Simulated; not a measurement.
# Sc2NF2 MXene monolayer in a perpendicular field, part 3 of 3

Wanted: the out-of-plane response of the Sc2NF2 MXene monolayer. A positive field points along +c.

Plane-wave DFT, r2SCAN-D4, built-in PAW.

So far. Step 7 (Single point, field -0.3 V/Å): The dipole is -0.0702 e·Å. Step 8 (Response, atoms held): The induced dipole is that of a conductor 4.86 Å thick.

### 9. Field on, atoms free, field 0.1 V/Å

This step: plane-wave DFT, r2SCAN-D4, built-in PAW.

Now the atoms may follow the field. A weak field makes forces of meV/Å to tens of meV/Å, so the force tolerance is set well below the usual one.

Input file input.yaml:

```yaml
crystal:
  lattice:
    - [3.1707682624, 0.0, 0.0]
    - [-1.5853841312, 2.7459658648, 0.0]
    - [0.0, 0.0, 22.7999419034]
  atoms:
    - { symbol: F, position: [0.3333333333, 0.6666666667, 0.3947378479] }
    - { symbol: Sc, position: [0.6666666667, 0.3333333333, 0.4464578153] }
    - { symbol: "N", position: [0.0, 0.0, 0.5] }
    - { symbol: Sc, position: [0.3333333333, 0.6666666667, 0.5535421847] }
    - { symbol: F, position: [0.6666666667, 0.3333333333, 0.6052621521] }
kpoints:
  mp_grid: { grid: [12, 12, 1] }
hamiltonian:
  xc: r2scan
  dispersion: d4
scf:
  occupations: { method: fermi_dirac, width: 0.05 }
  convergence: { dr2_threshold: 1.0e-10 }
efield:
  axis: 3
  dipole_correction: true
  ramp_position: 0.9241
  ramp_width: 0.1518
  amplitude: 0.1
relax:
  f_tol: 0.001
  max_steps: 60
output:
  write_potential: true
  write_density: true
  volumetric_format: npy
```

The run is started by

```console
dft run input.yaml --threads 4 --pin off --max-ram 6144MiB --backend cpu --events-out ev --progress --plain --runs-dir out
```

Numbers of over 12 decimals in the logs are rounded to 6 here.

Output:

```text
[...]
Crystal: 5 atoms, lattice volume = 198.515 Å³
Basis set: ecut = 500 eV, 5021 PW (Γ), exchange–correlation on 96×96×720 points (64 copies of the dense FFT grid, shifted against one another)
Bands: 26, of which v1, the nominal top of the filled ones, is band 21 counted from 1 (20 counted from 0)
Symmetry: 6 space group operations
k-points: 19 of 144 (time reversal used)
[...]
SCF iter   1: F=—  HF=-6295.556260 eV  |F-HF|=—  |Δ(HF+E_count)|=         —  Δρ=8.38e-3  dr2=1.86e-1  dr2_τ=1.95e-1  ethr=1.77e-3  p=0.000 e·Å  D=1.15e-15 V/Å  ΔV_dip=-0.00 eV  dr2_dipole=1.40e-2  V_vac-E_F(+/−)=4.52/2.64 eV  ⟨swp⟩=7.3  Hψ=2502  notcnv=0
[...]
SCF iter  10: F=-6295.690616 eV  HF=-6295.690616 eV  |F-HF|=8.85e-10  |Δ(HF+E_count)|=   3.29e-9  Δρ=1.22e-7  dr2=3.16e-11  dr2_τ=1.27e-12  ethr=1.00e-12  p=0.023 e·Å  D=2.13e-2 V/Å  ΔV_dip=-0.49 eV  dr2_dipole=5.27e-13  V_vac-E_F(+/−)=4.21/2.82 eV  ⟨swp⟩=8.1  Hψ=2719  notcnv=0
SCF 1 converged in 10 iterations: F = -6295.690616 eV  dr2 = 3.16e-11
[...]
relax step   1: F+E_penalty+E_count = -6295.69061604 eV  Δ(F+E_penalty+E_count) = +0.000e0 eV  max|allowed force component| = 5.136e-2 eV/Å  Δτ_max = 0.0000 Å  (10 SCF iters, accepted)
[...]
SCF iter   8: F=-6295.690786 eV  HF=-6295.690786 eV  |F-HF|=1.01e-9  |Δ(HF+E_count)|=   2.09e-9  Δρ=1.22e-7  dr2=3.76e-11  dr2_τ=2.77e-12  ethr=1.00e-12  p=0.027 e·Å  D=2.43e-2 V/Å  ΔV_dip=-0.55 eV  dr2_dipole=3.36e-12  V_vac-E_F(+/−)=4.18/2.86 eV  ⟨swp⟩=7.4  Hψ=2594  notcnv=0
SCF 2 converged in 8 iterations: F = -6295.690786 eV  dr2 = 3.76e-11
[...]
relax step   2: F+E_penalty+E_count = -6295.69078587 eV  Δ(F+E_penalty+E_count) = -1.698e-4 eV  max|allowed force component| = 5.206e-3 eV/Å  Δτ_max = 0.0022 Å  (8 SCF iters, accepted)
SCF iter   1: F=—  HF=-6295.690746 eV  |F-HF|=—  |Δ(HF+E_count)|=         —  Δρ=1.61e-5  dr2=1.40e-6  dr2_τ=8.60e-6  ethr=3.19e-8  p=0.027 e·Å  D=2.43e-2 V/Å  ΔV_dip=-0.55 eV  dr2_dipole=2.40e-7  V_vac-E_F(+/−)=4.18/2.86 eV  ⟨swp⟩=2.2  Hψ=1003  notcnv=0  defer=9
[...]
SCF iter   6: F=-6295.690787 eV  HF=-6295.690787 eV  |F-HF|=8.41e-10  |Δ(HF+E_count)|=   1.40e-9  Δρ=8.77e-8  dr2=1.05e-11  dr2_τ=1.22e-12  ethr=1.00e-12  p=0.027 e·Å  D=2.44e-2 V/Å  ΔV_dip=-0.56 eV  dr2_dipole=2.50e-13  V_vac-E_F(+/−)=4.17/2.86 eV  ⟨swp⟩=7.3  Hψ=2632  notcnv=0
SCF 3 converged in 6 iterations: F = -6295.690787 eV  dr2 = 1.05e-11
relax step   3: F+E_penalty+E_count = -6295.69078683 eV  Δ(F+E_penalty+E_count) = -9.609e-7 eV  max|allowed force component| = 2.062e-3 eV/Å  Δτ_max = 0.0002 Å  (6 SCF iters, accepted)
SCF iter   1: F=—  HF=-6295.690786 eV  |F-HF|=—  |Δ(HF+E_count)|=         —  Δρ=8.02e-6  dr2=2.16e-7  dr2_τ=2.48e-6  ethr=9.39e-9  p=0.027 e·Å  D=2.44e-2 V/Å  ΔV_dip=-0.56 eV  dr2_dipole=1.81e-8  V_vac-E_F(+/−)=4.17/2.86 eV  ⟨swp⟩=2.1  Hψ=963  notcnv=0  defer=9
[...]
SCF iter   5: F=-6295.690787 eV  HF=-6295.690787 eV  |F-HF|=8.06e-10  |Δ(HF+E_count)|=   1.72e-9  Δρ=1.49e-7  dr2=3.31e-11  dr2_τ=3.29e-12  ethr=1.00e-12  p=0.027 e·Å  D=2.44e-2 V/Å  ΔV_dip=-0.56 eV  dr2_dipole=6.31e-13  V_vac-E_F(+/−)=4.17/2.86 eV  ⟨swp⟩=7.6  Hψ=2693  notcnv=0
SCF 4 converged in 5 iterations: F = -6295.690787 eV  dr2 = 3.31e-11
relax step   4: F+E_penalty+E_count = -6295.69078702 eV  Δ(F+E_penalty+E_count) = -1.893e-7 eV  max|allowed force component| = 5.916e-4 eV/Å  Δτ_max = 0.0001 Å  (5 SCF iters, accepted)
[...]
the band table was solved once a step of the walk had ended and its energy, with any forces and stress, was formed, with the checks that follow a solve (2820 applications of the Hamiltonian). They found nothing against the state; the energy, forces and stress were not computed again (output.eigenvalues in the input reference)
[...]
SCF iter   2: F=-6295.690787 eV  HF=-6295.690787 eV  |F-HF|=1.02e-10  |Δ(HF+E_count)|=  8.60e-10  Δρ=1.61e-7  dr2=3.94e-11  dr2_τ=3.40e-12  ethr=1.00e-12  p=0.027 e·Å  D=2.44e-2 V/Å  ΔV_dip=-0.56 eV  dr2_dipole=4.92e-14  V_vac-E_F(+/−)=4.17/2.86 eV  ⟨swp⟩=7.3  Hψ=2619  notcnv=0
SCF 5 converged in 2 iterations: F = -6295.690787 eV  dr2 = 3.94e-11
[...]
SCF converged after 2 iterations
Free energy (F): -6295.690787 eV
[...]
Internal energy: -6295.682240 eV  (E = F + TS)
E sigma→0 (E₀):  -6295.686514 eV
Entropy (-TS):   -0.008547 eV (-1.709 meV/atom)
Fermi energy:    1.103581 eV
Dipole field:    D = 0.024449 V/Å  (p = 0.026823 e·Å, saw-weighted, corrected)
Work function:   not extracted (applied field tilts the vacuum); planar V_es + V_field profile in the machine report
[...]
--- Forces (eV/Å), atoms counted from 1 ---
  atom   1  F      0.00000000     0.00000000     0.00017722
  atom   2  Sc     0.00000000    -0.00000000    -0.00058484
  atom   3  N      0.00000000     0.00000000     0.00021656
  atom   4  Sc    -0.00000000     0.00000000     0.00001854
  atom   5  F      0.00000000    -0.00000000     0.00016587
  max |Σ_I F_I| component: 6.66e-6 eV/Å
--- Band table (eV; the first three rows and the last of 19) ---
  k-point 0: bands = [... 17 lower, -3.8908, -2.8954, -2.8954, 2.0489, 2.0489, 2.2064, 3.3522, 3.5817, ... 1 higher]
  k-point 1: bands = [... 17 lower, -3.8473, -3.0881, -2.9351, 1.8702, 2.1658, 2.2485, 3.4363, 3.5020, ... 1 higher]
  k-point 2: bands = [... 17 lower, -3.7693, -3.5276, -3.0285, 1.4308, 2.4269, 2.4898, 3.3856, 3.6029, ... 1 higher]
  k-point 18: bands = [... 17 lower, -4.2836, -4.2789, -3.6876, 2.2901, 2.7085, 2.7148, 3.7370, 4.0715, ... 1 higher]
--- Relaxed structure (4 steps of the walk, 4 accepted, 0 SCFs on fresh bases) ---
  F+E_penalty+E_count = -6295.69078702 eV   max|allowed force component| = 5.916e-4 eV/Å
  atoms:
    - { symbol: F, position: [0.333333, 0.666667, 0.394641] }
    - { symbol: Sc, position: [0.666667, 0.333333, 0.446541] }
    - { symbol: N, position: [0, 0, 0.500033] }
    - { symbol: Sc, position: [0.333333, 0.666667, 0.553616] }
    - { symbol: F, position: [0.666667, 0.333333, 0.605169] }
```

Elapsed: 25 s, on 4 threads of Arm Neoverse V1, shared host; peak memory 0.89 GiB.

Hardly anything moved in the relaxation; the energy changed by under 0.2 meV an atom.

Numbers from this step:

| Quantity | Value |
| --- | --- |
| energy at zero smearing | -6295.6865 eV |
| dipole along the normal | 0.02682 e·Å |

The relaxation took 4 steps and lowered the energy by 1.7e-4 eV; the largest force on the free atoms ends at 5.9e-4 eV/Å.

The dipole is 0.0268 e·Å.

### 10. Relaxing in the field, field -0.1 V/Å

The opposite sign, again from the field-free geometry; the difference of the two cancels what relaxes without a field.

Changes to input.yaml since step 9:

```diff
@@ -24,3 +24,3 @@
   ramp_width: 0.1518
-  amplitude: 0.1
+  amplitude: -0.1
 relax:
```

Output:

```text
[...]
Crystal: 5 atoms, lattice volume = 198.515 Å³
Basis set: ecut = 500 eV, 5021 PW (Γ), exchange–correlation on 96×96×720 points (64 copies of the dense FFT grid, shifted against one another)
Bands: 26, of which v1, the nominal top of the filled ones, is band 21 counted from 1 (20 counted from 0)
Symmetry: 6 space group operations
k-points: 19 of 144 (time reversal used)
[...]
--- Relaxed structure (4 steps of the walk, 4 accepted, 0 SCFs on fresh bases) ---
  F+E_penalty+E_count = -6295.69078702 eV   max|allowed force component| = 5.923e-4 eV/Å
  atoms:
    - { symbol: F, position: [0.333333, 0.666667, 0.394831] }
    - { symbol: Sc, position: [0.666667, 0.333333, 0.446384] }
    - { symbol: N, position: [0, 0, 0.499967] }
    - { symbol: Sc, position: [0.333333, 0.666667, 0.553459] }
    - { symbol: F, position: [0.666667, 0.333333, 0.605359] }
[key lines of the parts left out:]
SCF converged after 2 iterations
Free energy (F): -6295.690787 eV
Fermi energy:    1.103581 eV
Dipole field:    D = -0.024449 V/Å  (p = -0.026823 e·Å, saw-weighted, corrected)
```

The job ended after 26 s (4 threads; peak memory 0.9 GiB).

No atom moved by 0.005 Å in the relaxation.

This step gave:

```yaml
dipole_along_the_normal: -0.02682 e·Å
```

The relaxation took 4 steps and lowered the energy by 1.7e-4 eV; the largest force on the free atoms ends at 5.9e-4 eV/Å.

The dipole is -0.0268 e·Å.

### 11. Response, atoms relaxed

This step: plane-wave DFT, r2SCAN-D4, built-in PAW; response to a field along the normal, atoms relaxed.

The same analysis on the two relaxed runs holds the ionic part too; their mesh is coarser, so small differences from the held value can come from that.

Numbers from this step:

- equivalent conductor thickness p/(ε₀AE): 5.574 Å

Table of dipole of the cell by applied field:

| applied field (V/Å) | dipole of the cell (e·Å) |
| --- | --- |
| -0.1000 | -0.0268 |
| 0.1000 | 0.0268 |

Local field over the applied field, running mean. From the potentials at -0.1 and 0.1 V/Å; running mean over 2.5 Å. Table of local field over applied field by z:

| z (Å) | local field over applied field |
| --- | --- |
| 4.5 | 1.000 |
| 5.0 | 1.000 |
| 5.5 | 0.999 |
| 6.0 | 0.996 |
| 6.5 | 0.984 |
| 7.0 | 0.909 |
| 7.5 | 0.787 |
| 8.0 | 0.840 |
| 8.5 | 0.681 |
| 9.0 | 0.317 |
| 9.5 | 0.130 |
| 10.0 | 0.151 |
| 10.5 | -0.0630 |
| 11.0 | -0.00752 |
| 11.5 | 0.00540 |
| 12.0 | -0.0757 |
| 12.5 | 0.0172 |
| 13.0 | 0.200 |
| 13.5 | 0.143 |
| 14.0 | 0.472 |
| 14.5 | 0.804 |
| 15.0 | 0.817 |
| 15.5 | 0.794 |
| 16.0 | 0.960 |
| 16.5 | 0.991 |
| 17.0 | 0.998 |
| 17.5 | 1.000 |
| 18.0 | 1.000 |
| 18.5 | 1.000 |

Electrons, planar mean, per unit field. Induced electron density against z:

z (Å), induced electron density (e/Å³ per V/Å) and a bar from the least value:
```
      5.5     0.0000 ###############
      6.0     0.0000 ###############
      6.5     0.0000 ###############
      7.0     0.0002 ###############
      7.5     0.0010 ###############
      8.0     0.0050 #################
      8.5     0.0306 #########################
      9.0    -0.0005 ###############
      9.5    -0.0474 
     10.0    -0.0190 #########
     10.5     0.0248 #######################
     11.0     0.0039 ################
     11.5     0.0007 ###############
     12.0    -0.0178 #########
     12.5    -0.0104 ############
     13.0     0.0370 ###########################
     13.5     0.0464 ##############################
     14.0    -0.0345 ####
     14.5    -0.0151 ##########
     15.0    -0.0026 ##############
     15.5    -0.0005 ###############
     16.0    -0.0001 ###############
     16.5     0.0000 ###############
     17.0     0.0000 ###############
```

The induced dipole is that of a conductor 5.57 Å thick.

### 12. A changed input

This step: plane-wave DFT, r2SCAN-D4, built-in PAW.

A run with a changed input: it repeats the earlier run at 0.1 V/Å with scf.occupations.width from 0.05 removed, scf.occupations.method from fermi_dirac to tetrahedron and scf.eigensolver.kind to davidson.

input.yaml, the sections that differ from step 10:

```yaml
kpoints:
  mp_grid: { grid: [18, 18, 1] }
  band_path:
    path: [[0, 0, 0], [0.5, 0, 0], [0.33333333, 0.33333333, 0], [0, 0, 0]]
    npoints: 16
scf:
  occupations: { method: tetrahedron }
  convergence: { dr2_threshold: 1.0e-10 }
  eigensolver: { kind: davidson }
efield:
  axis: 3
  dipole_correction: true
  ramp_position: 0.9241
  ramp_width: 0.1518
  amplitude: 0.1
# crystal, hamiltonian, output: as in step 10
# relax: removed
```

Output:

```text
[...]
davidson cushion auto → on  (no smearing: the cushion is to keep the highest requested band from converging to the state above it; pin scf.eigensolver.cushion to override)
Crystal: 5 atoms, lattice volume = 198.515 Å³
Basis set: ecut = 500 eV, 5021 PW (Γ), exchange–correlation on 96×96×720 points (64 copies of the dense FFT grid, shifted against one another)
Bands: 26, of which v1, the nominal top of the filled ones, is band 21 counted from 1 (20 counted from 0)
Symmetry: 6 space group operations
k-points: 37 of 324 (time reversal used)
[...]
SCF iter   1: F=—  HF=-6295.549450 eV  |F-HF|=—  |Δ(HF+E_count)|=         —  Δρ=8.36e-3  dr2=1.88e-1  dr2_τ=1.96e-1  ethr=1.77e-3  p=0.000 e·Å  D=9.07e-15 V/Å  ΔV_dip=-0.00 eV  dr2_dipole=1.40e-2  V_vac-E_F(+/−)=4.46/2.59 eV  ⟨swp⟩=6.9  Hψ=4324  notcnv=0
[...]
SCF iter   5: F=—  HF=-6295.685874 eV  |F-HF|=—  |Δ(HF+E_count)|=   6.04e-5  Δρ=6.37e-4  dr2=6.15e-4  dr2_τ=6.86e-5  ethr=1.25e-6  p=0.022 e·Å  D=2.04e-2 V/Å  ΔV_dip=-0.47 eV  dr2_dipole=2.11e-7  V_vac-E_F(+/−)=4.21/2.81 eV  ⟨swp⟩=4.2  Hψ=4882  notcnv=0  defer=1  κ⁻¹=2.2e-3(r=4)
eigensolver tolerance schedule calibrated: the retry pair's looser diagonalisation under-reported the residual by θ = 0.16 (0.13/decade); ethr = c·dr2/N_el runs at the constant in force after the calibration composes with the one it found (an armed cap, an earlier calibration), c = 5.9e-2
SCF iter   6: F=—  HF=-6295.686274 eV  |F-HF|=—  |Δ(HF+E_count)|=   4.00e-4  Δρ=1.84e-4  dr2=4.12e-5  dr2_τ=6.44e-6  ethr=8.85e-7  p=0.023 e·Å  D=2.14e-2 V/Å  ΔV_dip=-0.49 eV  dr2_dipole=3.41e-8  V_vac-E_F(+/−)=4.17/2.79 eV  ⟨swp⟩=4.2  Hψ=2642  notcnv=0  defer=15  κ⁻¹=2.7e-4(r=5)
[...]
SCF iter  12: F=-6295.686388 eV  HF=-6295.686388 eV  |F-HF|=3.23e-10  |Δ(HF+E_count)|=  1.15e-10  Δρ=2.37e-7  dr2=4.90e-11  dr2_τ=6.81e-12  ethr=1.14e-12 (applied; sched 1.00e-12)  p=0.023 e·Å  D=2.13e-2 V/Å  ΔV_dip=-0.49 eV  dr2_dipole=2.87e-16  V_vac-E_F(+/−)=4.16/2.77 eV  ⟨swp⟩=4.9  Hψ=3274  notcnv=0  defer=11
SCF 1 converged in 12 iterations: F = -6295.686388 eV  dr2 = 4.90e-11
[...]
SCF converged after 12 iterations
[...]
Free energy (F): -6295.686388 eV
[...]
Internal energy: -6295.686388 eV  (E = F + TS)
E sigma→0 (E₀):  -6295.686388 eV
Fermi energy:    1.157831 eV
Dipole field:    D = 0.021321 V/Å  (p = 0.023390 e·Å, saw-weighted, corrected)
Work function:   not extracted (applied field tilts the vacuum); planar V_es + V_field profile in the machine report
[...]
--- Band table (eV; the first three rows and the last of 37) ---
  k-point 0: bands = [... 17 lower, -3.8890, -2.8928, -2.8928, 2.0511, 2.0511, 2.2084, 3.3455, 3.5845, ... 1 higher]
  k-point 1: bands = [... 17 lower, -3.8682, -2.9820, -2.9111, 1.9720, 2.1037, 2.2221, 3.4007, 3.4994, ... 1 higher]
  k-point 2: bands = [... 17 lower, -3.8190, -3.2173, -2.9601, 1.7432, 2.2558, 2.2950, 3.4176, 3.5633, ... 1 higher]
  k-point 36: bands = [... 17 lower, -4.2796, -4.2784, -3.6859, 2.2921, 2.7130, 2.7153, 3.7386, 4.0738, ... 1 higher]
```

Elapsed: 20 s, on 4 threads; peak memory 0.88 GiB; 80 s of CPU time.

Numbers from this step:

- dipole along the normal: 0.02339 e·Å

The electronic bands at the labelled points (eV, zero at the Fermi level):

| point | band 17 | band 18 | band 19 | band 20 | band 21 | band 22 | band 23 | band 24 |
| --- | --- | --- | --- | --- | --- | --- | --- | --- |
| Γ | -7.85 | -5.05 | -4.05 | -4.05 | 0.89 | 0.89 | 1.05 | 2.19 |
| halfway | -7.88 | -5.14 | -4.87 | -4.28 | -0.22 | 1.58 | 1.80 | 2.19 |
| M | -7.90 | -5.77 | -4.78 | -4.39 | -1.00 | 2.05 | 2.76 | 2.88 |
| halfway | -7.86 | -5.69 | -4.88 | -4.81 | -0.19 | 2.12 | 2.26 | 2.42 |
| K | -7.83 | -5.44 | -5.44 | -4.84 | 1.13 | 1.56 | 1.56 | 2.58 |
| halfway | -7.89 | -5.21 | -4.87 | -4.54 | 0.37 | 0.59 | 2.38 | 2.53 |
| Γ | -7.85 | -5.05 | -4.05 | -4.05 | 0.89 | 0.89 | 1.05 | 2.19 |

| quantity | this run | earlier run | difference |
| --- | --- | --- | --- |
| dipole along the normal (e·Å) | 0.02339 | 0.02339 | -2.5e-6 |

The dipole moves by under 0.5 % or 5e-5 e·Å. The run took 12 SCF cycles against 11.

Of the bands kept, 1 crosses the Fermi level on this path.

### 13. The same run with other settings

An input spoilt on purpose, to show how the run answers: it repeats the earlier run at 0.1 V/Å with scf.n_extra_bands to 0 and scf.occupations from method: fermi_dirac, width: 0.05 to method: fermi_dirac, width: 0.3, and scf.max_iter set to 60.

Changes to input.yaml since step 12:

```diff
@@ -20,5 +20,6 @@
 scf:
-  occupations: { method: tetrahedron }
+  occupations: { method: fermi_dirac, width: 0.3 }
   convergence: { dr2_threshold: 1.0e-10 }
-  eigensolver: { kind: davidson }
+  n_extra_bands: 0
+  max_iter: 60
 efield:
```

Output:

```text
Error: inconsistent input (scf.n_extra_bands, scf.occupations.method): n_bands = 21 leaves no empty band above the 21 bands per channel that the deck's 41 electrons occupy, and the occupations search for the Fermi level (a smearing at a finite width, or tetrahedra): a level found among occupied bands alone can fill a metal as an insulator; raise scf.n_extra_bands until at least 22 bands are solved (omitted, it auto-derives to 30) (see scf.n_extra_bands in the input reference)
```

It took 0.12 s on 4 threads; peak memory 0.087 GiB.

The run ended with an error.

The program's message: “Error: inconsistent input (scf.n_extra_bands, scf.occupations.method): n_bands = 21 leaves no empty band above the 21 bands per channel that the deck's 41 electrons occupy, and the occupations search …”

The fault put into the input: too few bands.

### 14. Results

| Quantity | Value |
| --- | --- |
| gap without field | none |
| work function, upper face | 3.52 eV |
| equivalent conductor thickness, atoms held | 4.86 Å |
| equivalent conductor thickness, atoms relaxed | 5.57 Å |

The induced dipole equals that of a perfect conductor 4.86 Å thick, while the outer atoms lie 4.80 Å apart. Letting the atoms follow the field adds 0.71 Å to the equivalent conductor thickness: the ionic part of the response. There is no gap over 0.03 eV, with or without the field. The first relaxation ran with spin and lost its moment, and the later runs have none; other magnetic states were not tried. The MXene's terminations sit over the metal atoms of its far layer; the site over carbon or nitrogen, which some compounds prefer, was not run.

[Logs are printed without paths, hosts, clocks, repeated set-up lines and the standing remarks that a program may print on its own settings, such as how far it seeks lower states.]

[Hosts, paths, dates, database ids (printed as entryN), source tags and the programs' standing remarks are cut or masked in the printed files.]

[Maps of the electrostatic potential energy from the program leave out the sawtooth potential of an applied field or a dipole correction, so their vacuum need not be flat; planar profiles and work functions include it.]
